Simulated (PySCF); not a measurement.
Gas-phase reaction: (HBO₂)₃ + 3 H₂ + 3 O ⇌ 3 B(OH)₃

Energies from PySCF, thermal terms from the rigid-rotor harmonic-oscillator model, ideal gas at 1 bar. S°(298 K) at PBE0/def2-TZVP differs from the NASA 1993 table for (HBO₂)₃ (+10 J/mol/K); whether the harmonic model or the table's entry is off was not settled. † marks an energy on the PBE0/def2-TZVP geometry and frequencies; other levels use their own. MP2 freezes the core. 6-31G* has spherical d functions here. Open shells (unrestricted): O (multiplicity 3, electronic degeneracy 9); the rest are closed-shell singlets. Spin-orbit splitting is ignored; it lowers the true energy and changes the entropy of O. MP2 isn't extrapolated to the basis-set limit; its ΔH°(298 K) is -1456.2 kJ in def2-SVP and -1555.0 kJ in def2-TZVPP. The harmonic model lacks anharmonicity and excited electronic states, which grow with temperature; levels with a mode under 35 cm⁻¹ are left out. Internal rotation in (HBO₂)₃, B(OH)₃ is treated as a harmonic vibration of one conformer, which makes the entropy rough.

ΔH° and ΔS° at 298 K: HF/6-31G* -752 kJ, -425 J/K; MP2/def2-TZVPP† -1555 kJ, -423 J/K; PBE/def2-TZVP† -1567 kJ, -423 J/K; PBE0/def2-SVP† -1487 kJ, -423 J/K; LDA/def2-TZVP† -1877 kJ, -423 J/K.

### Question
With the heat capacities included, give log10 K (1 bar) at 500, 600, 1000, 1200, 1600 K from HF/6-31G*, MP2/def2-TZVPP†, PBE/def2-TZVP†, PBE0/def2-SVP†, LDA/def2-TZVP†.

### Answer
| T (K) | HF/6-31G* | MP2/def2-TZVPP† | PBE/def2-TZVP† | PBE0/def2-SVP† | LDA/def2-TZVP† |
|---|---|---|---|---|---|
| 500 | 56.0 | 140.0 | 141.3 | 132.9 | 173.6 |
| 600 | 42.7 | 112.7 | 113.8 | 106.8 | 140.7 |
| 1000 | 15.8 | 57.9 | 58.6 | 54.4 | 74.7 |
| 1200 | 9.0 | 44.2 | 44.7 | 41.2 | 58.2 |
| 1600 | 0.5 | 27.0 | 27.4 | 24.8 | 37.5 |
